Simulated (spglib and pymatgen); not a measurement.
Sr$_{3}$(AlGe$_{2}$)$_{2}$ structure problem

Space group C2/m (No. 12); a = 12.721 Å, b = 4.179 Å, c = 8.872 Å, α = 90.00°, β = 110.43°, γ = 90.00°

| atom | site | symmetry | x | y | z |
|---|---|---|---|---|---|
| Sr | 4i | m | 0.3947 | 0.0000 | 0.3135 |
| Sr | 2a | 2/m | 0.0000 | 0.0000 | 0.0000 |
| Al | 4i | m | 0.2948 | 0.0000 | 0.6489 |
| Ge | 4i | m | 0.2119 | 0.5000 | 0.0560 |
| Ge | 4i | m | 0.1080 | 0.0000 | 0.3916 |

Q: Which lines does a powder of this crystal give with Fe Kα radiation (λ = 1.93735 Å)?

A: Simulated powder pattern, Fe Kα, λ = 1.93735 Å (kinematic, ideal powder, no thermal factors, no anomalous dispersion; the 30 strongest lines at most, above 1 %, up to 2θ = 90°):

```tsv
2θ (°)	d (Å)	I/Imax (%)	hkl
18.83	5.921	5.2	(-2 0 1)
26.95	4.157	4.7	(002)
30.07	3.734	6.7	(-1 1 1)
35.47	3.180	11	(-4 0 1)
38.17	2.963	100	(-3 1 1)
38.20	2.960	8.0	(-4 0 2)
38.54	2.935	18	(-2 0 3)
39.31	2.880	21	(310)
40.92	2.771	35	(003)
41.89	2.710	4.8	(-3 1 2)
41.90	2.709	54	(112)
44.87	2.538	27	(401)
49.59	2.310	30	(-3 1 3)
51.43	2.233	4.9	(203)
54.14	2.129	14	(312)
54.78	2.106	8.0	(-6 0 1)
54.94	2.100	5.3	(402)
55.24	2.090	29	(020)
60.14	1.933	16	(-3 1 4)
65.96	1.780	12	(-6 0 4)
69.37	1.702	6.9	(-2 2 3)
70.98	1.668	15	(023)
71.22	1.664	16	(-7 1 2)
73.81	1.613	13	(421)
75.79	1.577	5.8	(710)
81.55	1.483	5.3	(-6 2 1)
81.79	1.480	5.7	(404)
82.27	1.472	13	(115)
82.63	1.467	5.0	(-2 0 6)
82.77	1.465	11	(711)
```

The structure is the DFT-relaxed one (GGA, GGA+U or r2SCAN) of Materials Project entry mp-571216. (spglib and pymatgen; tolerance 0.01 Å.)
